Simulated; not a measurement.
A run for the program: R-PBE/def2-TZVPPD on C2H3N (SMILES CC#N) with ghost functions, monomers drawn apart or pushed together. Files ending in .json are basis or fitting sets from the Basis Set Exchange.

Input for the program:
```yaml
crystal:
  periodic: [false, false, false]
  atoms:
    - {symbol: C, position_ang: [-0.51670359, 0.88930881, 0.12328223]}
    - {symbol: C, position_ang: [-0.67394099, -0.51083012, 0.47996037]}
    - {symbol: N, position_ang: [-0.79563798, -1.61503025, 0.77600419]}
    - {symbol: H, position_ang: [-0.27109626, 1.46462915, 1.01663131]}
    - {symbol: H, position_ang: [0.28544163, 1.00456342, -0.60607065]}
    - {symbol: H, position_ang: [-1.44185687, 1.27477815, -0.30576215]}
basis:
  gaussian:
    orbitals: def2-TZVPPD.json
    ghost_atoms:
      - {symbol: As, position_ang: [0.09143116, -0.09827264, 4.45174812]}
      - {symbol: H, position_ang: [0.38117599, 0.07657816, 5.93948915]}
      - {symbol: H, position_ang: [0.99941600, -1.31311544, 4.34029832]}
      - {symbol: H, position_ang: [-1.13934445, -0.95213832, 4.71513330]}
hamiltonian:
  xc: {name: PBE}
scf: {lower_state_search: off}
```

Output:

```
Functional definition: PBE
[...]
these checks for a lower state are left out or cut short: stability, starts, cluster_reference, orbital_swaps, neighbouring_geometries, increment
integrals: 0.18 GiB planned
1259 factors; their error is unknown
mean field: 1.29 GiB planned
mean field evaluation 1: about -3601.0038 eV, gradient 6.2e1 eV
mean field evaluation 2: about -3589.8180 eV, gradient 8.8e1 eV
mean field evaluation 4: about -3609.1789 eV, gradient 4.5e0 eV
mean field evaluation 8: about -3609.2352 eV, gradient 1.1e-1 eV
mean field evaluation 16: about -3609.2159 eV, gradient 5.8e-5 eV
mean field -3609.21587834 eV, -132.6362371145 hartree, gradient 1.3e-6 eV, S^2 0.000000; 0 other end points of the search recorded, 0 dependent functions left out
reference -3609.21591683 eV, -132.6362385292 hartree; 11, 11 occupied and 256, 256 virtual orbitals, 1259 factors
Total energy: -3609.21591683 eV, -132.6362385292 hartree
Checks for a lower state left out: stability, starts, cluster_reference, orbital_swaps, neighbouring_geometries, increment
```

Self-consistency was reached.

Cost: roughly 4 core-seconds.
